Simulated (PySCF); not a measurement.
(Z)-1-bromo-1,2-difluoroprop-1-ene (C3H3BrF2), SMILES C/C(F)=C(\F)Br. Heavy atoms are numbered as in [CH3:1]/[C:2]([F:3])=[C:4](\[F:5])[Br:6]. Hydrogens are named by the atom that carries them.

Coordinates come from a B3LYP-D3(BJ)/def2-SVP optimisation.

The numbers are results of HF/def2-TZVP (PySCF), not measurements.

ESP charges are fitted to the potential on shells at 1.4 to 2.0 van der Waals radii. Atomic charges (e), one atom of each kind:

```tsv
atom	IAO	meta-Löwdin	ESP fit	Mulliken
C1 (CH3)	-0.38	-0.30	-0.45	(withheld)
C2	0.32	0.31	0.46	(withheld)
F3	-0.32	-0.31	-0.25	-0.26
C4	0.18	0.21	-0.12	0.16
F5	-0.30	-0.30	-0.10	-0.24
Br6	0.06	0.01	0.00	(withheld)
H on C1	0.15	0.12	0.15	0.13
```

Problem. Complete the blanks. (An estimate is asked for; the answer gives what the named calculation found.)

Solution. 
- C1 (CH3), Mulliken: -0.29
- C2, Mulliken: 0.24
- Br6, Mulliken: -0.01

Computed Mayer and Wiberg (Löwdin basis) orders of the bonds:
| bond | Mayer | Wiberg |
|---|---|---|
| C1–C2 | 0.98 | 1.27 |
| C2–F3 | 0.96 | 1.66 |
| C2–C4 | 1.87 | 1.94 |
| C4–F5 | 0.97 | 1.70 |
| C4–Br6 | 1.15 | 1.62 |
